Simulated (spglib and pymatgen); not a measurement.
# CaIn$_{2}$Pt: a form to analyse

Space group Cmcm (No. 63); a = 4.4085 Å, b = 10.5676 Å, c = 7.8177 Å, α = β = γ = 90.00°

| atom | site | symmetry | x | y | z |
|---|---|---|---|---|---|
| Ca | 4c | m2m | 0.0000 | 0.0671 | 0.7500 |
| In | 8f | m.. | 0.0000 | 0.6439 | 0.0519 |
| Pt | 4c | m2m | 0.0000 | 0.2174 | 0.2500 |

Problem. Which reflections appear in the electron diffraction pattern down [110]?

Solution. one of each Friedel pair, out to 0.57 1/Å (kinematic intensities, thin crystal, no double diffraction; above 0.5 % of the strongest):

```csv
hkl,g (1/Å),d (Å),I (%)
1 -1 0,0.246,4.069,5.0
002,0.256,3.909,3.4
1 -1 1,0.277,3.609,5.2
1 -1 -1,0.277,3.609,5.2
1 -1 2,0.355,2.819,90
1 -1 -2,0.355,2.819,90
1 -1 3,0.456,2.194,100
1 -1 -3,0.456,2.194,100
2 -2 0,0.492,2.034,26
2 -2 1,0.508,1.969,7.8
2 -2 -1,0.508,1.969,7.8
004,0.512,1.954,88
2 -2 2,0.554,1.805,2.6
2 -2 -2,0.554,1.805,2.6
1 -1 4,0.568,1.762,2.6
1 -1 -4,0.568,1.762,2.6
```

Structure: Materials Project mp-21027, relaxed with DFT. Analysis: spglib and pymatgen, 0.01 Å.
